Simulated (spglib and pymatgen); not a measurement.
## TaBe3 in R-3m

Space group R-3m, hexagonal axes (No. 166); a = 4.550 Å, b = 4.550 Å, c = 20.901 Å, α = 90.00°, β = 90.00°, γ = 120.00°

| atom | site | symmetry | x | y | z |
|---|---|---|---|---|---|
| Ta | 6c | 3m | 0.0000 | 0.0000 | 0.1401 |
| Ta | 3a | -3m | 0.0000 | 0.0000 | 0.0000 |
| Be | 18h | .m | 0.5028 | 0.0056 | 0.0810 |
| Be | 6c | 3m | 0.0000 | 0.0000 | 0.3344 |
| Be | 3b | -3m | 0.0000 | 0.0000 | 0.5000 |

### Question
How many optical modes are there at Γ, of which symmetry, and which show in IR and Raman spectra?

### Answer
Point group -3m, 12 atoms in the primitive cell, 36 modes. Γ = 4A1g + A2g + 5Eg + A1u + 6A2u + 7Eu. Acoustic: A2u + Eu. IR active: 5A2u + 6Eu. Raman active: 4A1g + 5Eg. Silent: A2g + A1u. (Labels as in phonopy's character tables, standard setting.)

Structure: Materials Project mp-1102049, relaxed with DFT. Analysis: spglib and pymatgen, 0.01 Å.
